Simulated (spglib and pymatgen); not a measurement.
Space group Pnma (No. 62); a = 9.8425 Å, b = 4.7910 Å, c = 19.1622 Å, α = β = γ = 90.00°

```tsv
atom	site	symmetry	x	y	z
Ba	4c	.m.	0.0823	0.2500	0.7127
Ba	4c	.m.	0.2496	0.2500	0.4586
Mn	4c	.m.	0.1324	0.2500	0.1357
Te	4c	.m.	0.0008	0.7500	0.1013
Te	4c	.m.	0.1832	0.2500	0.2756
Te	4c	.m.	0.3787	0.2500	0.0716
```

The cell is strained by -3 % along [001]; perpendicular directions and fractional coordinates are kept.

Which space group has the crystal after this change?

Orthorhombic, point group mmm (order 8, from 8), Pearson symbol oP24. Sites in one of the equivalent settings:

Space group Pnma (No. 62); a = 9.8425 Å, b = 4.7910 Å, c = 18.5874 Å, α = β = γ = 90.00°

```tsv
atom	site	symmetry	x	y	z
Ba	4c	.m.	0.0823	0.2500	0.7127
Ba	4c	.m.	0.2496	0.2500	0.4586
Mn	4c	.m.	0.1324	0.2500	0.1357
Te	4c	.m.	0.0008	0.7500	0.1013
Te	4c	.m.	0.1832	0.2500	0.2756
Te	4c	.m.	0.3787	0.2500	0.0716
```

Structure: Materials Project mp-16905, relaxed with DFT. Worked out with spglib and pymatgen to 0.01 Å.
